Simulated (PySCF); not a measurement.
C₃H₄O₂, SMILES O=C/C=C\O.

The structure is a stationary point at ωB97X-D3(BJ)/def2-SVP. The values are those of a single conformer.

Two levels are set side by side: PBE/def2-TZVP (PySCF) and PBE0/def2-TZVP (PySCF). Same geometry, gas phase. Differences are taken from unrounded values.

```tsv
quantity	PBE
orbital gap (eV)	3.49
highest occupied level (eV)	-6.20
lowest empty level (eV)	-2.71
dipole moment (D)	2.41
mean polarisability (bohr³)	44.8
```

These are the PBE values. What does PBE0 give? (An estimate is asked for; the answer gives what the named calculation found.)


```
quantity                      PBE0  PBE minus PBE0
---------------------------  -----  --------------
orbital gap (eV)              5.68           -2.20
highest occupied level (eV)  -7.44            1.25
lowest empty level (eV)      -1.76           -0.95
dipole moment (D)             2.60           -0.19
mean polarisability (bohr³)   43.5             1.3
```

Without exact exchange PBE keeps part of each electron's self-repulsion, which lifts occupied levels and narrows the gap. Differences between two approximate levels are no errors against the true value.

Rough cost on one machine, each run with all the roots and properties that it gave: PBE0 against PBE within a factor of 2.
